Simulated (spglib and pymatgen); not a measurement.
```cif
data_Bi2Pt4Tb10
_chemical_formula_sum 'Tb10 Bi2 Pt4'
_space_group_name_H-M_alt 'P 1'
_space_group_IT_number 1
_cell_length_a 8.81481
_cell_length_b 8.81481
_cell_length_c 8.81481
_cell_angle_alpha 127.113
_cell_angle_beta 127.113
_cell_angle_gamma 78.067
loop_
_space_group_symop_operation_xyz
  'x, y, z'
loop_
_atom_site_label
_atom_site_type_symbol
_atom_site_fract_x
_atom_site_fract_y
_atom_site_fract_z
_atom_site_occupancy
Tb1 Tb 0.00000 0.00000 0.00000 1
Tb2 Tb 0.50000 0.50000 0.00000 1
Tb3 Tb 0.79083 0.29083 0.81112 1
Tb4 Tb 0.20917 0.70917 0.18888 1
Tb5 Tb 0.29083 0.47971 0.50000 1
Tb6 Tb 0.70917 0.52029 0.50000 1
Tb7 Tb 0.47971 0.97971 0.18888 1
Tb8 Tb 0.52029 0.02029 0.81112 1
Tb9 Tb 0.97971 0.79083 0.50000 1
Tb10 Tb 0.02029 0.20917 0.50000 1
Bi1 Bi 0.25000 0.25000 0.00000 1
Bi2 Bi 0.75000 0.75000 0.00000 1
Pt1 Pt 0.13916 0.63916 0.77832 1
Pt2 Pt 0.86084 0.36084 0.22168 1
Pt3 Pt 0.63916 0.86084 0.50000 1
Pt4 Pt 0.36084 0.13916 0.50000 1
```

Question: Find the space group, the conventional cell and the occupied Wyckoff positions.

Answer: Tetragonal, point group 4/mmm, Pearson symbol tI32; the primitive cell holds 16 atoms. Sites, in one of the equivalent choices of origin:

Space group I4/mcm (No. 140); a = 7.8508 Å, b = 7.8508 Å, c = 13.6943 Å, α = 90.00°, β = 90.00°, γ = 90.00°

| atom | site | symmetry | x | y | z |
|---|---|---|---|---|---|
| Tb | 4c | 4/m.. | 0.0000 | 0.0000 | 0.0000 |
| Tb | 16l | ..m | 0.3444 | 0.1556 | 0.1353 |
| Bi | 4a | 422 | 0.0000 | 0.0000 | 0.2500 |
| Pt | 8h | m.2m | 0.1392 | 0.3608 | 0.0000 |

The structure is the DFT-relaxed one (GGA, GGA+U or r2SCAN) of Materials Project entry mp-1208418. By spglib and pymatgen, symprec 0.01 Å.
